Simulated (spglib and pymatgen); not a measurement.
Al$_{3}$SiPd$_{4}$: one structure

A powder of Al3SiPd4 is trigonal.

Simulated powder pattern, Co Kα, λ = 1.79026 Å (kinematic, ideal powder, no thermal factors, no anomalous dispersion; the 18 strongest lines at most, above 1 %, up to 2θ = 90°):

```csv
2θ (°),I/Imax (%)
30.11,40
30.46,43
37.17,39
37.76,12
43.36,17
48.55,100
49.03,90
53.47,18
53.69,43
54.35,22
71.19,9.5
75.46,9.0
82.97,9.6
84.05,11
86.81,17
86.99,14
87.52,15
88.42,12
```

Question: Index the lines and give the lattice centring and cell parameters.

Answer: Centring R, a = 6.893 Å, b = 6.893 Å, c = 8.299 Å, α = 90.00°, β = 90.00°, γ = 120.00°. Lines: 30.11° (1 1 -2 0), 30.46° (0 1 -1 2), 37.17° (0 2 -2 1), 37.76° (0003), 43.36° (2 0 -2 2), 48.55° (3 -1 -2 1)+(2 1 -3 1), 49.03° (1 1 -2 3)+(2 -1 -1 3), 53.47° (3 0 -3 0), 53.69° (1 2 -3 2)+(3 -2 -1 2), 54.35° (1 0 -1 4), 71.19° (3 1 -4 2)+(4 -1 -3 2), 75.46° (2 2 -4 3)+(4 -2 -2 3), 82.97° (5 -2 -3 1)+(3 2 -5 1), 84.05° (1 2 -3 5)+(3 -2 -1 5), 86.81° (4 1 -5 0)+(1 4 -5 0), 86.99° (2 3 -5 2)+(5 -3 -2 2), 87.52° (4 -3 -1 4)+(1 3 -4 4), 88.42° (2 -1 -1 6)+(1 1 -2 6). The structure behind the pattern has space group R3, hexagonal axes (No. 146); the lines alone need not fix it.

The structure is the DFT-relaxed one (GGA, GGA+U or r2SCAN) of Materials Project entry mp-1228909. Analysis: spglib and pymatgen, 0.01 Å.
